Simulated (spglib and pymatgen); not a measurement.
## Sm3Co11B4: one structure

A powder of Sm₃Co₁₁B₄ is hexagonal.

Simulated powder pattern, Ag Kα, λ = 0.560885 Å (kinematic, ideal powder, no thermal factors, no anomalous dispersion; the 18 strongest lines at most, above 1 %, up to 2θ = 30°):

| 2θ (°) | I/Imax (%) |
|---|---|
| 7.34 | 18 |
| 12.38 | 100 |
| 12.73 | 29 |
| 13.29 | 7.1 |
| 14.37 | 7.7 |
| 14.71 | 98 |
| 15.20 | 8.4 |
| 16.19 | 100 |
| 20.00 | 11 |
| 21.33 | 6.5 |
| 21.94 | 41 |
| 23.78 | 14 |
| 24.33 | 29 |
| 24.91 | 19 |
| 25.62 | 28 |
| 27.73 | 12 |
| 28.55 | 18 |
| 29.67 | 11 |

Assign Miller indices and find the cell.

Centring P, a = 5.059 Å, b = 5.059 Å, c = 9.691 Å, α = 90.00°, β = 90.00°, γ = 120.00°. Lines: 7.34° (1 0 -1 0), 12.38° (1 0 -1 3), 12.73° (1 1 -2 0), 13.29° (0004), 14.37° (1 1 -2 2), 14.71° (2 0 -2 0), 15.20° (1 0 -1 4), 16.19° (1 1 -2 3), 20.00° (0006), 21.33° (1 0 -1 6), 21.94° (2 1 -3 3), 23.78° (1 1 -2 6), 24.33° (3 0 -3 3), 24.91° (2 0 -2 6), 25.62° (2 2 -4 0), 27.73° (2 0 -2 7), 28.55° (3 1 -4 3), 29.67° (4 0 -4 0). The structure behind the pattern has space group P6/mmm (No. 191); the lines alone need not fix it.

Coordinates from mp-1189913 of the Materials Project (computed, not measured). By spglib and pymatgen, symprec 0.01 Å.
